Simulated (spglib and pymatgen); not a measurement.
**Ti3Rh5: a form to analyse**

An unreduced description of a crystal follows.

```
CELL_PARAMETERS angstrom
     -0.69718    -0.07854     6.73277
     -9.92078     3.05887    -0.99162
      9.41174    -6.13133    -3.39320
ATOMIC_POSITIONS crystal
  Rh 0.83952 0.70122 0.41966
  Rh 0.33952 0.03706 0.62710
  Rh 0.33952 0.24722 0.33726
  Rh 0.83952 0.48744 0.91966
  Rh 0.33952 0.56648 0.12710
  Rh 0.33952 0.77664 0.83726
  Rh 0.83952 0.32626 0.54470
  Rh 0.83952 0.11248 0.04470
  Rh 0.33952 0.40685 0.73218
  Rh 0.33952 0.40685 0.23218
  Ti 0.83952 0.21131 0.89286
  Ti 0.33952 0.90685 0.23218
  Ti 0.33952 0.90685 0.73218
  Ti 0.83952 0.92375 0.39286
  Ti 0.83952 0.60239 0.57150
  Ti 0.83952 0.88995 0.07150
```

Q: Reduce this cell to its standard setting and name the space group.

A: Orthorhombic, point group mmm, Pearson symbol oP16; the primitive cell holds 16 atoms. Sites, in one of the equivalent choices of origin:

Space group Pbam (No. 55); a = 5.378 Å, b = 10.429 Å, c = 4.111 Å, α = 90.00°, β = 90.00°, γ = 90.00°

| atom | site | symmetry | x | y | z |
|---|---|---|---|---|---|
| Ti | 2a | ..2/m | 0.0000 | 0.0000 | 0.0000 |
| Ti | 4h | ..m | 0.3393 | 0.1438 | 0.5000 |
| Rh | 2c | ..2/m | 0.0000 | 0.5000 | 0.0000 |
| Rh | 4g | ..m | 0.1051 | 0.2353 | 0.0000 |
| Rh | 4h | ..m | 0.3125 | 0.3931 | 0.5000 |

Structure: Materials Project mp-17413, relaxed with DFT. By spglib and pymatgen, symprec 0.01 Å.
